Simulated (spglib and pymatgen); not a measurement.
The cell below is in an arbitrary setting: basis, origin, orientation and order of atoms are not standard.

```
TlAuO2
1.0
   -1.92046     0.80495     6.23349
    0.49186    -0.70384   -12.64765
    1.36633    -3.99370   -11.95341
Au O Tl
1 2 1
Direct
  0.13825   0.53231   0.41104
  0.24614   0.64020   0.51893
  0.03036   0.42441   0.30315
  0.63825   0.03231   0.91104
```

Find the space group, the conventional cell and the occupied Wyckoff positions.

Trigonal, point group -3m, Pearson symbol hR4; the primitive cell holds 4 atoms. Sites, in one of the equivalent choices of origin:

Space group R-3m, hexagonal axes (No. 166); a = b = 3.4742 Å, c = 18.7756 Å, α = β = 90.00°, γ = 120.00°

```csv
atom,site,symmetry,x,y,z
Tl,3b,-3m,0.0000,0.0000,0.5000
Au,3a,-3m,0.0000,0.0000,0.0000
O,6c,3m,0.0000,0.0000,0.1079
```

Coordinates from mp-996981 of the Materials Project (computed, not measured). (spglib and pymatgen; tolerance 0.01 Å.)
